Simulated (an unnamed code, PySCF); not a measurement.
Gas-phase reaction in SMILES: CC(=O)O -> [CH2]C(=O)O + H atom (the C-H bond at the site shown breaks; other sites are not compared here)
Structures are relaxed separately at B3LYP-D3(BJ)/def2-TZVP in the unnamed code, one conformer each, not searched for the lowest.

Property: bond dissociation energy (electronic energy difference), in kcal/mol. Correlated levels leave the core frozen unless marked. UHF or UKS for open shells. No spin-orbit coupling. No relativistic terms. CBS(X,Y): correlation extrapolated as X^-3; Hartree-Fock from the larger set. The bracket is a focal-point correction in the basis named.

```csv
level,program,bond dissociation energy (kcal/mol),minus last row
HF/STO-3G,unnamed code,98.3,-8.4
HF/6-31G,unnamed code,76.9,-29.8
SVWN5/def2-TZVPD,unnamed code,113.6,6.9
r2SCAN/def2-TZVPD,unnamed code,99.9,-6.8
r2SCAN-D3(BJ)/def2-TZVPD,unnamed code + dftd3,100.0,-6.7
PBE0-D4/def2-TZVP,unnamed code + dftd4,101.9,-4.8
TPSSh-D3(BJ)/def2-TZVPD,PySCF + dftd3,102.9,-3.8
RPA@PBE/cc-pVTZ,unnamed code,103.3,-3.4
SCS-MP2/6-31G,unnamed code,99.2,-7.5
SCS-MP2/aug-cc-pVDZ,unnamed code,104.5,-2.2
CCSD/aug-cc-pVDZ,unnamed code,101.3,-5.4
CCSD/cc-pVDZ,unnamed code,101.1,-5.6
CCSD(T)/cc-pVDZ,unnamed code,101.8,-4.9
CCSD(T)/cc-pVTZ,unnamed code,105.0,-1.7
"RI-MP2/CBS(cc-pVTZ,cc-pVQZ)+[CCSD(T)-MP2]/cc-pVTZ",unnamed code,106.7,0.0
```
